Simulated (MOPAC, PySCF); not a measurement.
C2H2Cl2, SMILES `Cl/C=C\Cl`, neutral singlet in the gas phase. 

Cartesian coordinates (Å):
SMILES: Cl/C=C\Cl
```xyz
6

Cl     1.6353     1.2365    -0.0341
C      0.6623    -0.1537    -0.2022
C     -0.6619    -0.1529    -0.2248
Cl    -1.6383     1.2385    -0.0899
H      1.2103    -1.0819    -0.2940
H     -1.2077    -1.0805    -0.3352
```
Charge 0, spin multiplicity 1.

All levels are single points at this geometry (PBE0-D4/def2-TZVP); Pople sets use spherical d functions. Orbital energies aren't observables, and empty levels follow the basis.

```tsv
level	HOMO (eV)	LUMO (eV)	gap (eV)	dipole (D)	vertical IE, Delta-SCF (eV)
PBE0-D4/def2-TZVP in PySCF	-7.36	-0.49	6.87	1.81	9.56
B3LYP/3-21G in PySCF	-7.14	-0.32	6.83	2.22	–
B3LYP/6-311+G** in PySCF	-7.22	-0.75	6.48	1.86	–
M06-2X/6-31G* in PySCF	-8.46	0.79	9.25	2.04	–
HF/3-21G in PySCF	-10.20	3.74	13.94	2.68	–
PM3 in MOPAC	-9.61	0.31	9.92	1.14	–
```
